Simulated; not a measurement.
A self-consistent single point of the (001) slab of Ge (cut from a parent of space group no. 194; 4 atoms in the cell) with the unnamed code.

Level of theory: LDA (PW92), PAW files made with PBE (plane waves; the unnamed code).

```
Ge
1.0
    3.97760     0.00000     0.00000
   -1.98880     3.44470     0.00000
    0.00000     0.00000    19.74030
Ge
4
Direct
  0.66667   0.33333   0.35461
  0.33333   0.66667   0.64540
  0.33333   0.66667   0.52092
  0.66667   0.33333   0.47908
```

Reference input (self-consistent single point, DFT, LDA (PW92), plane waves, PAW files made with PBE): basis.ecutwfc = 30.9 Ry; kpoints.mp_grid.grid = 9 9 1; hamiltonian.xc = lda; hamiltonian.pseudopotentials = {kind: paw} (the program's default PAW files); scf.occupations.method = fermi_dirac; scf.occupations.width = 0.0073 Ry. This run's input differs from it in these lines:

Input for the unnamed code:
```diff
@@ -11,3 +11,3 @@
 basis:
-  ecutwfc: 30.9 Ry
+  ecutwfc: 26.1 Ry
 kpoints:
```

Output, abridged:

```
SCF iter   1: F=—  HF=-16859.626767 eV  |F-HF|=—  |Δ(HF+E_count)|=         —  Δρ=1.84e-2  dr2=2.49e0  ethr=3.10e-3  ⟨swp⟩=6.8  Hψ=1726  notcnv=0
all-band conjugate gradients solve this SCF's bands
preconditioner: auto → LDOS
SCF iter   2: F=—  HF=-16859.095540 eV  |F-HF|=—  |Δ(HF+E_count)|=   5.31e-1  Δρ=5.83e-3  dr2=8.64e-2  ethr=3.10e-3  ⟨swp⟩=3.0  Hψ=694  notcnv=0
   [... lines left out ...]
SCF iter   5: F=—  HF=-16859.067113 eV  |F-HF|=—  |Δ(HF+E_count)|=   5.65e-4  Δρ=1.87e-4  dr2=8.32e-5  ethr=3.52e-6  ⟨swp⟩=3.1  Hψ=777  notcnv=0
SCF iter   6: F=—  HF=-16859.067033 eV  |F-HF|=—  |Δ(HF+E_count)|=   8.00e-5  Δρ=4.21e-5  dr2=6.37e-6  ethr=1.49e-7  ⟨swp⟩=2.0  Hψ=747  notcnv=0
SCF iter   7: F=—  HF=-16859.067034 eV  |F-HF|=—  |Δ(HF+E_count)|=   9.27e-7  Δρ=1.41e-5  dr2=1.09e-6  ethr=1.14e-8  ⟨swp⟩=3.0  Hψ=800  notcnv=0
SCF iter   8: F=-16859.067034 eV  HF=-16859.067034 eV  |F-HF|=3.79e-8  |Δ(HF+E_count)|=   2.80e-8  Δρ=3.36e-6  dr2=6.26e-8  ethr=1.79e-10  ⟨swp⟩=5.0  Hψ=1952  notcnv=0
SCF 1 converged in 8 iterations: F = -16859.067034 eV  dr2 = 6.26e-8
Free energy (F): -16859.067034 eV
Internal energy: -16858.978034 eV  (E = F + TS)
E sigma→0 (E₀):  -16859.022534 eV
Entropy (-TS):   -0.089000 eV (-22.250 meV/atom)
Fermi energy:    -0.749341 eV
--- Forces (eV/Å), atoms counted from 1 ---
  atom   1  Ge     0.00000000     0.00000000     0.15451649
  atom   2  Ge    -0.00000000    -0.00000000    -0.15451649
  atom   3  Ge     0.00000000     0.00000000     0.25372100
  atom   4  Ge    -0.00000000    -0.00000000    -0.25372100
--- Stress (GPa, compression-positive) ---
       -2.774608      -0.000000      -0.000000
       -0.000000      -2.774608       0.000000
       -0.000000       0.000000      -0.399651
  P = ⅓ Tr σ = -1.9830 GPa (-19.830 kbar)
  The stress holds the Pulay correction. Without it, at fixed plane waves, as pw.x and ABINIT print it: P = -2.0741 GPa
```

The run converged in 8 iterations. Against the reference run the free energy goes up by 3.1 meV/atom and the largest force moves little (0.253 to 0.254 eV/Å).

The starting cell comes from a database of computed structures (which also holds hypothetical and non-ambient phases and stackings), without a prior relaxation at this level. The slab is cut from that crystal, and its faces are unrelaxed. Its lattice was rescaled by up to half a per cent. Spin polarisation is off, though cut faces can carry moments; the slab shows no gap. The cutoff lies below the one recommended for these files.
